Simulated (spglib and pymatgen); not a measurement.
Simulated powder pattern, Cu Kα1, λ = 1.54056 Å (kinematic, ideal powder, no thermal factors, no anomalous dispersion; the 14 strongest lines at most, above 1 %, up to 2θ = 90°):

```tsv
2θ (°)	I/Imax (%)
22.29	100
28.70	99
34.53	41
41.49	31
45.49	16
46.80	23
47.20	42
55.04	24
58.34	22
59.44	10
61.86	9.2
70.59	11
70.90	11
80.06	10
```

Problem. Which structure gives this pattern?
A. Ba2Cd(BO2)6, R-3, hexagonal axes (No. 148), a = b = 7.2312 Å, c = 17.8104 Å, α = β = 90.00°, γ = 120.00°
B. Ba2Mg(BO2)6, R-3, hexagonal axes (No. 148), a = b = 7.1494 Å, c = 17.0626 Å, α = β = 90.00°, γ = 120.00°
C. Ba3BPO7, P6₃mc (No. 186), a = b = 5.6001 Å, c = 14.9005 Å, α = β = 90.00°, γ = 120.00°
D. BaHf(BO3)2, R3c, hexagonal axes (No. 161), a = b = 5.1913 Å, c = 34.3990 Å, α = β = 90.00°, γ = 120.00°

Solution. D, BaHf(BO3)2, R3c, hexagonal axes (No. 161), a = b = 5.1913 Å, c = 34.3990 Å, α = β = 90.00°, γ = 120.00°

Other candidates: Ba2Cd(BO2)6, DFT-relaxed, Materials Project mp-1190588; Ba2Mg(BO2)6, DFT-relaxed, Materials Project mp-1019528; Ba3BPO7, DFT-relaxed, Materials Project mp-554479.

Coordinates from mp-1105495 of the Materials Project (computed, not measured). Worked out with spglib and pymatgen to 0.01 Å.
